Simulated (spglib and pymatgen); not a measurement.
## Y₂WO₆ structure problem

Y₂WO₆: monoclinic, a = 7.6311 Å, b = 5.3452 Å, c = 11.3706 Å, α = 90.00°, β = 104.51°, γ = 90.00°.

**Question.** Compute d for (3 -2 1) and (212) and their interplanar angle.

**Answer.** d(3 -2 1) = 1.737 Å, d(212) = 2.455 Å, angle between normals 69.8°; both lie in the zone [-5 -4 7].

**Question.** Compute d for (1 1 -2) and (-1 0 3) and their interplanar angle.

**Answer.** d(1 1 -2) = 3.676 Å, d(-1 0 3) = 3.673 Å, angle between normals 135.1°; both lie in the zone [3 -1 1].

**Question.** Compute d for (110) and (320) and their interplanar angle.

**Answer.** d(110) = 4.331 Å, d(320) = 1.811 Å, angle between normals 11.5°; both lie in the zone [0 0 -1].

Coordinates from mp-559510 of the Materials Project (computed, not measured). By spglib and pymatgen, symprec 0.01 Å.
